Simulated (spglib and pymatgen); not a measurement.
Space group P2₁/c (No. 14); a = 21.9775 Å, b = 6.5949 Å, c = 7.0834 Å, α = γ = 90.00°, β = 97.80°

| atom | site | symmetry | x | y | z |
|---|---|---|---|---|---|
| Nd | 4e | 1 | 0.0995 | 0.5446 | 0.1632 |
| Nd | 4e | 1 | 0.5960 | 0.0446 | 0.2050 |
| Nd | 4e | 1 | 0.2510 | 0.9562 | 0.1423 |
| S | 4e | 1 | 0.8265 | 0.3112 | 0.0981 |
| S | 4e | 1 | 0.6681 | 0.3117 | 0.0335 |
| Cl | 4e | 1 | 0.5121 | 0.2709 | 0.3969 |
| Cl | 4e | 1 | 0.2461 | 0.3626 | 0.2746 |
| Cl | 4e | 1 | 0.1196 | 0.1541 | 0.0203 |
| Cl | 4e | 1 | 0.0182 | 0.8194 | 0.3416 |
| Cl | 4e | 1 | 0.3741 | 0.1689 | 0.1191 |

Problem. Do the factor-group analysis of the Γ-point phonons.

Solution. Point group 2/m, 40 atoms in the primitive cell, 120 modes. Γ = 30Ag + 30Bg + 30Au + 30Bu. Acoustic: Au + 2Bu. IR active: 29Au + 28Bu. Raman active: 30Ag + 30Bg. Silent: none. (Labels as in phonopy's character tables, standard setting.)

Problem. Which tensor components does the point group allow?

Solution. 
| Property | Value |
|---|---|
| Point group | 2/m |
| Centre of inversion | yes |
| Chiral (Sohncke) group | no |
| Spontaneous polarisation | forbidden |
| Dielectric tensor | 4 independent; non-zero ε11, ε22, ε33, ε13 |
| Piezoelectric tensor | all zero |
| Elastic tensor | 13 independent; non-zero C11, C12, C13, C15, C22, C23, C25, C33, C35, C44, C46, C55, C66 |

(Cartesian frame: b along y, a along x; Voigt indices.)

The structure is the DFT-relaxed one (GGA, GGA+U or r2SCAN) of Materials Project entry mp-556023. Analysis: spglib and pymatgen, 0.01 Å.
